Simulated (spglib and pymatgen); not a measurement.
SmZnSi in P-6m2

Space group P-6m2 (No. 187); a = b = 4.1241 Å, c = 4.1859 Å, α = β = 90.00°, γ = 120.00°

```csv
atom,site,symmetry,x,y,z
Sm,1a,-6m2,0.0000,0.0000,0.0000
Zn,1d,-6m2,0.3333,0.6667,0.5000
Si,1f,-6m2,0.6667,0.3333,0.5000
```

In a 2×2×2 supercell of the conventional cell, repeated periodically, the Sm atom at (0.0000, 0.0000, 0.0000) of the first cell is replaced by Sc; no atom relaxes.

Task: What space group results, and how do the sites split?

Result: Hexagonal, point group -6m2 (order 12, from 12), Pearson symbol hP24. Sites in one of the equivalent settings:

Space group P-6m2 (No. 187); a = b = 8.2482 Å, c = 8.3718 Å, α = β = 90.00°, γ = 120.00°

```json
[
 {"atom": "Sc", "site": "1a", "symmetry": "-6m2", "x": "0.0000", "y": "0.0000", "z": "0.0000"},
 {"atom": "Sm", "site": "1b", "symmetry": "-6m2", "x": "0.0000", "y": "0.0000", "z": "0.5000"},
 {"atom": "Sm", "site": "3j", "symmetry": "mm2", "x": "0.0000", "y": "0.5000", "z": "0.0000"},
 {"atom": "Sm", "site": "3k", "symmetry": "mm2", "x": "0.5000", "y": "0.5000", "z": "0.5000"},
 {"atom": "Zn", "site": "6n", "symmetry": ".m.", "x": "0.1667", "y": "0.3333", "z": "0.2500"},
 {"atom": "Zn", "site": "2i", "symmetry": "3m.", "x": "0.6667", "y": "0.3333", "z": "0.2500"},
 {"atom": "Si", "site": "6n", "symmetry": ".m.", "x": "0.3333", "y": "0.1667", "z": "0.2500"},
 {"atom": "Si", "site": "2h", "symmetry": "3m.", "x": "0.3333", "y": "0.6667", "z": "0.2500"}
]
```

Structure: Materials Project mp-1218957, relaxed with DFT. (spglib and pymatgen; tolerance 0.01 Å.)
